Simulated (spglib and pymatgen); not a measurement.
## Ba(BRh)2: one structure

Space group I4/mmm (No. 139); a = 3.915 Å, b = 3.915 Å, c = 11.483 Å, α = 90.00°, β = 90.00°, γ = 90.00°

| atom | site | symmetry | x | y | z |
|---|---|---|---|---|---|
| Ba | 2a | 4/mmm | 0.0000 | 0.0000 | 0.0000 |
| B | 4e | 4mm | 0.0000 | 0.0000 | 0.3168 |
| Rh | 4d | -4m2 | 0.0000 | 0.5000 | 0.2500 |

Compute the powder pattern for Cu Kα radiation (λ = 1.54184 Å).

Simulated powder pattern, Cu Kα, λ = 1.54184 Å (kinematic, ideal powder, no thermal factors, no anomalous dispersion; the 30 strongest lines at most, above 1 %, up to 2θ = 90°):

```tsv
2θ (°)	d (Å)	I/Imax (%)	hkl
15.43	5.742	17	(002)
24.01	3.706	39	(101)
31.15	2.871	39	(004)
32.34	2.768	2.6	(110)
32.72	2.737	25	(103)
36.02	2.494	100	(112)
45.52	1.993	3.0	(114)
45.80	1.981	6.4	(105)
46.38	1.958	28	(200)
49.17	1.853	2.8	(202)
52.90	1.731	9.3	(211)
56.93	1.617	27	(204)
57.92	1.592	9.3	(213)
58.64	1.574	26	(116)
61.26	1.513	3.4	(107)
64.97	1.435	4.2	(008)
67.24	1.392	4.1	(215)
67.69	1.384	8.6	(220)
72.96	1.297	1.8	(301)
76.38	1.247	11	(224)
77.23	1.235	2.0	(303)
78.91	1.213	1.8	(109)
79.13	1.210	20	(312)
80.18	1.197	3.2	(217)
83.51	1.158	8.4	(208)
85.60	1.135	1.1	(305)
```

Structure: Materials Project mp-7349, relaxed with DFT. Worked out with spglib and pymatgen to 0.01 Å.
